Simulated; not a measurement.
The gradient vanishes at this geometry of [GeBr4]+.

```xyz
5

Br     2.0281    -0.4672     0.5231
Ge    -0.2550    -0.1023     0.0598
Br    -1.1673    -1.6894    -1.2025
Br    -1.4023     0.6579     1.8062
Br     0.7965     1.6009    -1.1867
```
Charge +1, spin multiplicity 2.

Question: Is this stationary point a minimum or a saddle point for PBE0/def2-TZVP, unrestricted? Give the evidence from the Hessian.

Answer: Minimum. Modes (cm⁻¹): 64, 84, 94, 103, 126, 216, 237, 353, 388. No other multiplicity that converged ends lower. At this point <S²> = 0.76.
